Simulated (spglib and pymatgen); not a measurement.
Space group P6₃/mmc (No. 194); a = b = 5.7282 Å, c = 13.9520 Å, α = β = 90.00°, γ = 120.00°

```
atom  site  symmetry       x       y       z
----  ----  --------  ------  ------  ------
Ba      2b      -6m2  0.0000  0.0000  0.2500
Ba      4f       3m.  0.3333  0.6667  0.0920
Cr      2a      -3m.  0.0000  0.0000  0.0000
Cr      4f       3m.  0.6667  0.3333  0.1543
O       6h       mm2  0.5206  0.0413  0.2500
O      12k       .m.  0.3395  0.1698  0.0817
```

Q: List the strongest reflections for neutron radiation (λ = 1.5401 Å).

A: Simulated powder pattern, neutron, λ = 1.5401 Å (kinematic, ideal powder, no thermal factors, coherent scattering alone; the 30 strongest lines at most, above 1 %, up to 2θ = 90°):

| 2θ (°) | d (Å) | I/Imax (%) | hkl |
|---|---|---|---|
| 18.97 | 4.674 | 23 | (1 0 -1 1) |
| 21.96 | 4.043 | 9.3 | (1 0 -1 2) |
| 31.19 | 2.864 | 5.5 | (1 1 -2 0) |
| 31.31 | 2.853 | 5.1 | (1 0 -1 4) |
| 36.76 | 2.442 | 18 | (2 0 -2 1) |
| 38.48 | 2.337 | 61 | (2 0 -2 2) |
| 38.68 | 2.325 | 43 | (0006) |
| 41.20 | 2.189 | 100 | (2 0 -2 3) |
| 44.78 | 2.021 | 95 | (2 0 -2 4) |
| 49.09 | 1.854 | 32 | (2 0 -2 5) |
| 50.50 | 1.805 | 7.2 | (1 1 -2 6) |
| 52.57 | 1.739 | 5.4 | (2 1 -3 3) |
| 59.31 | 1.556 | 6.4 | (2 1 -3 5) |
| 59.42 | 1.554 | 21 | (2 0 -2 7) |
| 65.06 | 1.432 | 95 | (2 2 -4 0) |
| 65.33 | 1.427 | 41 | (2 0 -2 8) |
| 68.65 | 1.366 | 8.5 | (2 1 -3 7) |
| 69.70 | 1.348 | 5.8 | (3 0 -3 6) |
| 71.71 | 1.315 | 52 | (2 0 -2 9) |
| 73.98 | 1.280 | 5.7 | (3 1 -4 4) |
| 77.12 | 1.235 | 6.2 | (4 0 -4 1) |
| 77.61 | 1.229 | 6.8 | (1 0 -1 11) |
| 78.20 | 1.221 | 16 | (4 0 -4 2) |
| 78.32 | 1.219 | 76 | (2 2 -4 6) |
| 78.58 | 1.216 | 18 | (2 0 -2 10) |
| 79.97 | 1.198 | 35 | (4 0 -4 3) |
| 82.45 | 1.169 | 33 | (4 0 -4 4) |
| 82.95 | 1.163 | 22 | (0 0 0 12) |
| 85.51 | 1.134 | 13 | (3 2 -5 1) |
| 85.60 | 1.133 | 16 | (4 0 -4 5) |

The structure is the DFT-relaxed one (GGA, GGA+U or r2SCAN) of Materials Project entry mp-540926. Analysis: spglib and pymatgen, 0.01 Å.
